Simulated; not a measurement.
A self-consistent single point of Na₃Ca (P1, 4 atoms in the cell) with the unnamed code

Method: LDA (PW92), PAW files made with PBE (plane waves; the unnamed code).

This input was run:

Input for the unnamed code:
```yaml
crystal:
  lattice:
    - [5.354630, 0.000000, 0.000000]
    - [0.000000, 5.354630, 0.000000]
    - [0.000000, 0.000000, 5.354630]
  atoms:
    - { symbol: Na, position: [0.004515, 0.497508, 0.499358] }
    - { symbol: Na, position: [0.499383, 0.004205, 0.504374] }
    - { symbol: Na, position: [0.496628, 0.496672, -0.005559] }
    - { symbol: Ca, position: [-0.000526, 0.001615, 0.001826] }
kpoints:
  mp_grid:
    grid: [4, 4, 4]
hamiltonian:
  xc: lda
  pseudopotentials:
    paw: { folder: ./paw }
    kind: paw
scf:
  occupations:
    method: gaussian
    width: 0.272
output:
  forces: true
  eigenvalues: true
  stress: true
```

Log, with long lists cut:

```
WARN basis.ecutwfc = 420 eV, the default
WARN dft: RAYON_NUM_THREADS=1 ignored (pool sized by the plan → 1); use --threads N
Pseudopotentials: kind: paw
Pseudopotential: Na, paw, valence charge 9
Pseudopotential: Ca, paw, valence charge 10
Crystal: 4 atoms, lattice volume = 153.528 Å³
Basis set: ecut = 420 eV, 2969 PW (Γ)
Bands: 23, of which v1, the nominal top of the filled ones, is band 19 counted from 1 (18 counted from 0)
Symmetry: 1 space group operations
Space group: P1 (ITA 1), of the structure as read, at distance tolerance 5.4e-5 Å
k-points: 36 of 64 (time reversal used)
PAW frozen core: Na, regenerated for the run's functional, and the local potential with it
PAW frozen core: Ca, regenerated for the run's functional, and the local potential with it
Initial density: superposition of atomic densities (chi_scale 0.1, normalization cell, long waves kept (reshape's long-wave potential 0.00 eV rms))
Initial wavefunctions: pseudopotential atomic-orbital guess
Eigensolver: davidson
Functional: x = slater, c = lda
SCF iter   1: F=—  HF=-6172.143255 eV  |F-HF|=—  |Δ(HF+E_count)|=         —  Δρ=7.06e-3  dr2=6.81e-2  ethr=3.10e-3  ⟨swp⟩=7.7  Hψ=9255  notcnv=0
all-band conjugate gradients solve this SCF's bands
automatic band count: the SCF goes on with 27 bands, as 23 were too few: the levels above may hold too much charge
preconditioner: auto → Kerker (q_TF=auto, 2.152 Å⁻¹)
SCF iter   2: F=—  HF=-6172.125779 eV  |F-HF|=—  |Δ(HF+E_count)|=   1.75e-2  Δρ=3.00e-3  dr2=2.25e-2  ethr=1.84e-4  ⟨swp⟩=2.0  Hψ=1565  notcnv=0
SCF iter   3: F=—  HF=-6172.124269 eV  |F-HF|=—  |Δ(HF+E_count)|=   1.51e-3  Δρ=1.33e-3  dr2=5.60e-3  ethr=6.08e-5  ⟨swp⟩=1.0  Hψ=934  notcnv=0
SCF iter   4: F=—  HF=-6172.123867 eV  |F-HF|=—  |Δ(HF+E_count)|=   4.02e-4  Δρ=2.83e-4  dr2=1.22e-4  ethr=1.51e-5  ⟨swp⟩=1.9  Hψ=1147  notcnv=0
SCF iter   5: F=—  HF=-6172.123848 eV  |F-HF|=—  |Δ(HF+E_count)|=   1.85e-5  Δρ=7.43e-5  dr2=2.04e-5  ethr=3.31e-7  ⟨swp⟩=2.0  Hψ=1297  notcnv=0
SCF iter   6: F=—  HF=-6172.123842 eV  |F-HF|=—  |Δ(HF+E_count)|=   6.31e-6  Δρ=3.02e-5  dr2=4.66e-6  ethr=5.51e-8  ⟨swp⟩=2.0  Hψ=1148  notcnv=0
SCF iter   7: F=—  HF=-6172.123841 eV  |F-HF|=—  |Δ(HF+E_count)|=   8.07e-7  Δρ=9.25e-6  dr2=5.10e-7  ethr=1.26e-8  ⟨swp⟩=1.8  Hψ=974  notcnv=0
SCF iter   8: F=-6172.123841 eV  HF=-6172.123841 eV  |F-HF|=1.02e-8  |Δ(HF+E_count)|=   1.17e-7  Δρ=2.95e-6  dr2=2.27e-8  ethr=2.70e-10  ⟨swp⟩=10.1  Hψ=4672  notcnv=0
SCF 1 converged in 8 iterations: F = -6172.123841 eV  dr2 = 2.27e-8
SCF converged after 8 iterations
Free energy (F): -6172.123841 eV
Harris-Foulkes:  -6172.123841 eV  (|F-HF|=1.02e-8)
Internal energy: -6172.033081 eV  (E = F + TS)
E sigma→0 (E₀):  -6172.078461 eV
Entropy (-TS):   -0.090760 eV (-22.690 meV/atom)
Fermi energy:    2.347979 eV
--- Per-component energies (eV) ---
  E_band       = -902.394318
  E_kinetic    = 588.745752
  E_local      = -5647.925623  (includes V_loc(G=0)·N_el)
  E_nonlocal   = 930.220287
  E_hartree    = 1945.503901
  E_xc         = -229.979363
  E_vxc        = -292.943748  (∫ρ·V_xc dr)
  E_paw        = -1647.420403  (= ΣΔE_a)
  E_vpaw       = -371.499757  (= ΣTr[D̂ρ^β])
  E_aug_tail   = 0.000064  (compensation charges beyond the density's cutoff)
  E_ewald      = -2111.883533
  E_core_change = 0.705836  (= ΣΔE_core)
  E_smearing   = -0.090760  (= −TS)
  E_closure    = 0.000000  (closes the sum)
  Σ components = -6172.123841   (vs F -6172.123841, Δ=0.00e0)
--- Forces (eV/Å), atoms counted from 1 ---
  atom   1  Na    -0.01858337     0.02336388     0.00230414
  atom   2  Na     0.00710961    -0.02012962    -0.02336576
  atom   3  Na     0.02119145     0.02768339     0.02135886
  atom   4  Ca    -0.00971800    -0.03091810    -0.00029720
  max |Σ_I F_I| component: 4.49e-7 eV/Å
--- Stress (GPa, compression-positive) ---
       -0.962228      -0.000199       0.001711
       -0.000199      -0.960844       0.003105
        0.001711       0.003105      -0.960902
  P = ⅓ Tr σ = -0.9613 GPa (-9.613 kbar)
  The stress holds the Pulay correction. Without it, at fixed plane waves, as pw.x and ABINIT print it: P = -0.9630 GPa
--- Band table (eV; the first three rows and the last of 36) ---
  k-point 0: bands = ["-49.7975", "-49.7959", "-49.7958", "-40.0430", "-22.3189", "-22.3187", "-22.3186", "-22.3043", "-22.3042", "-22.3041", "-22.2970", "-22.2969", "-22.2969", "-21.2476", "-21.2476", "-21.2475", "-1.1320", "2.8972", "2.8973", [...]
  k-point 1: bands = ["-49.7973", "-49.7961", "-49.7959", "-40.0430", "-22.3170", "-22.3168", "-22.3155", "-22.3051", "-22.3048", "-22.3040", "-22.3001", "-22.2980", "-22.2980", "-21.2488", "-21.2477", "-21.2477", "-0.7869", "1.7868", "3.0291", [...]
  k-point 2: bands = ["-49.7970", "-49.7964", "-49.7959", "-40.0430", "-22.3146", "-22.3143", "-22.3086", "-22.3073", "-22.3064", "-22.3059", "-22.3041", "-22.2990", "-22.2990", "-21.2500", "-21.2478", "-21.2478", "0.0571", "0.4204", "3.1819", [...]
  k-point 35: bands = ["-49.7965", "-49.7964", "-49.7963", "-40.0429", "-22.3260", "-22.3164", "-22.3164", "-22.3164", "-22.2986", "-22.2984", "-22.2968", "-22.2967", "-22.2967", "-21.2487", "-21.2487", "-21.2486", "2.3875", "2.3901", "2.3904", [...]
```

The run converged in 8 iterations.

The starting cell comes from a database of computed structures (which also holds hypothetical and non-ambient phases and stackings), without a prior relaxation at this level. Its atoms were displaced at random from the sites of space group no. 221. The unnamed code's pressure includes its estimate of the finite-basis (Pulay) stress.
